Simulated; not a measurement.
Species: H2Al, SMILES `[AlH2]` (charge 0, multiplicity 2).

Q: Give a relaxed geometry from B3LYP-D3(BJ)/def2-TZVP.

A: the end point of this relaxation (outside a Z-matrix the atoms follow the SMILES, hydrogens last).
Cartesian coordinates (Å) in one orientation:
```xyz
3

Al    -0.001     0.549     0.000
H     -1.370    -0.277     0.000
H      1.371    -0.273     0.000
```
